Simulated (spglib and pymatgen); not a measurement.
Total pair distribution g(r) of the ideal crystal, all pairs weighted alike, broadened by a Gaussian of σ = 0.08 Å:

```tsv
r (Å)	g(r)
2.2	0.00
2.3	0.01
2.4	0.39
2.5	3.37
2.6	6.10
2.7	2.46
2.8	0.86
2.9	0.72
3.0	0.16
3.1	0.01
3.2	0.00
3.3	0.00
3.4	0.12
3.5	0.99
3.6	2.15
3.7	3.07
3.8	2.35
3.9	0.44
4.0	0.02
4.1	0.00
4.2	0.00
4.3	0.01
4.4	0.31
4.5	1.64
4.6	2.50
4.7	3.06
4.8	2.81
4.9	0.93
5.0	0.14
5.1	0.45
5.2	0.75
5.3	0.27
5.4	0.02
5.5	0.01
5.6	0.16
5.7	0.53
5.8	1.36
5.9	2.47
6.0	1.65
```

### Question
Which structure gives this pair distribution?
A. MnAs, P6₃/mmc (No. 194), a = b = 3.7475 Å, c = 5.7162 Å, α = β = 90.00°, γ = 120.00°
B. Mn3Si, Fm-3m (No. 225), a = b = c = 5.6438 Å, α = β = γ = 90.00°
C. Mn5Ge3, P6₃/mcm (No. 193), a = b = 7.1997 Å, c = 4.9979 Å, α = β = 90.00°, γ = 120.00°
D. Mn3Ge, Fm-3m (No. 225), a = b = c = 5.7649 Å, α = β = γ = 90.00°

### Answer
A, MnAs, P6₃/mmc (No. 194), a = b = 3.7475 Å, c = 5.7162 Å, α = β = 90.00°, γ = 120.00°

Other candidates: Mn3Ge, DFT-relaxed, Materials Project mp-865027; Mn5Ge3, DFT-relaxed, Materials Project mp-617291; Mn3Si, DFT-relaxed, Materials Project mp-20211.

Structure: Materials Project mp-610, relaxed with DFT. (spglib and pymatgen; tolerance 0.01 Å.)
